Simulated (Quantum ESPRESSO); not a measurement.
```xyz
10
Lattice="0.0000 5.8210 5.8210 5.8210 0.0000 5.8210 5.8210 5.8210 0.0000" Properties=species:S:1:pos:R:3 pbc="T T T"
K      8.7315     8.7315     8.7315
K      2.9105     2.9105     2.9105
Sc     0.0000     0.0000     0.0000
Tl     5.8210     5.8210     5.8210
Br     2.6588     5.8210     5.8210
Br     8.9832     5.8210     5.8210
Br     5.8210     2.6588     5.8210
Br     5.8210     8.9832     5.8210
Br     5.8210     5.8210     2.6588
Br     5.8210     5.8210     8.9832
```
Geometry: a computed entry of the Materials Project; it was not checked against measured cells. It is K2ScTlBr6 in Fm-3m; whether this form has been observed was not checked. Stability against distortions was not tested. The run has no spin polarisation.

A lattice sum over point charges, one formal value an element (K +1, Sc +3, Tl +1, Br -1), with no Sternheimer factor, costs far less than a self-consistent run. Taken along the main axis of each site's self-consistent tensor, it gives:

```csv
site,"V along that axis, point charges (a.u.)"
"Br (atoms 5, 6, 7, 8, 9, 10)",0.041
```

### Question
How do the values of PBE PAW (JTH datasets; density from pw.x of a modified build of Quantum ESPRESSO, gradients reconstructed from it by a script) compare?

### Answer
| site | Vzz, PAW (a.u.) | PAW over point charges |
|---|---|---|
| Br | 1.420 | 35 |
  Cores are frozen. Against all-electron runs on small test molecules, this scheme's |Vzz| missed by −5 % on Br.
